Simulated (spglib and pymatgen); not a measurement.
## CaGe(PO4)2 structure problem

```yaml
crystal:
  lattice:
    - [7.97072, -2.58567, 0.00000]
    - [7.97072, 2.58567, 0.00000]
    - [-3.54050, 0.00000, 6.99525]
  atoms:
    - { symbol: Ca, position: [0.21555, 0.78445, 0.25000] }
    - { symbol: Ca, position: [0.78445, 0.21555, 0.75000] }
    - { symbol: Ge, position: [0.00000, 0.50000, 0.00000] }
    - { symbol: Ge, position: [0.50000, 0.00000, 0.50000] }
    - { symbol: P, position: [0.39477, 0.88785, 0.75316] }
    - { symbol: P, position: [0.60523, 0.11215, 0.24684] }
    - { symbol: P, position: [0.11215, 0.60523, 0.74684] }
    - { symbol: P, position: [0.88785, 0.39477, 0.25316] }
    - { symbol: O, position: [0.16137, 0.14381, 0.88248] }
    - { symbol: O, position: [0.83863, 0.85619, 0.11752] }
    - { symbol: O, position: [0.85619, 0.83863, 0.61752] }
    - { symbol: O, position: [0.14381, 0.16137, 0.38248] }
    - { symbol: O, position: [0.65473, 0.64261, 0.87176] }
    - { symbol: O, position: [0.34527, 0.35739, 0.12824] }
    - { symbol: O, position: [0.35739, 0.34527, 0.62824] }
    - { symbol: O, position: [0.64261, 0.65473, 0.37176] }
    - { symbol: O, position: [0.48106, 0.97112, 0.70864] }
    - { symbol: O, position: [0.51894, 0.02888, 0.29136] }
    - { symbol: O, position: [0.02888, 0.51894, 0.79136] }
    - { symbol: O, position: [0.97112, 0.48106, 0.20864] }
    - { symbol: O, position: [0.28425, 0.80429, 0.58677] }
    - { symbol: O, position: [0.71575, 0.19571, 0.41323] }
    - { symbol: O, position: [0.19571, 0.71575, 0.91323] }
    - { symbol: O, position: [0.80429, 0.28425, 0.08677] }
```

**Question.** Convert this structure to an XYZ file.

**Answer.** 
```xyz
24
Lattice="7.9707 -2.5857 0.0000 7.9707 2.5857 0.0000 -3.5405 0.0000 6.9953" Properties=species:S:1:pos:R:3 pbc="T T T"
Ca     7.0856     1.4710     1.7488
Ca     5.3153    -1.4710     5.2464
Ge     3.9854     1.2928     0.0000
Ge     2.2151    -1.2928     3.4976
P      7.5568     1.2749     5.2685
P      4.8441    -1.2749     1.7267
P      3.0739     1.2749     5.2243
P      9.3271    -1.2749     1.7709
O     -0.6919    -0.0454     6.1732
O     13.0929     0.0454     0.8221
O     11.3226    -0.0454     4.3197
O      1.0783     0.0454     2.6755
O      7.2543    -0.0313     6.0982
O      5.1467     0.0313     0.8971
O      3.3764    -0.0313     4.3947
O      9.0245     0.0313     2.6006
O      9.0660     1.2671     4.9571
O      3.3350    -1.2671     2.0381
O      1.5647     1.2671     5.5358
O     10.8362    -1.2671     1.4595
O      6.5990     1.3446     4.1046
O      5.8020    -1.3446     2.8906
O      4.0317     1.3446     6.3883
O      8.3692    -1.3446     0.6070
```

Structure: Materials Project mp-1191974, relaxed with DFT. Analysis: spglib and pymatgen, 0.01 Å.
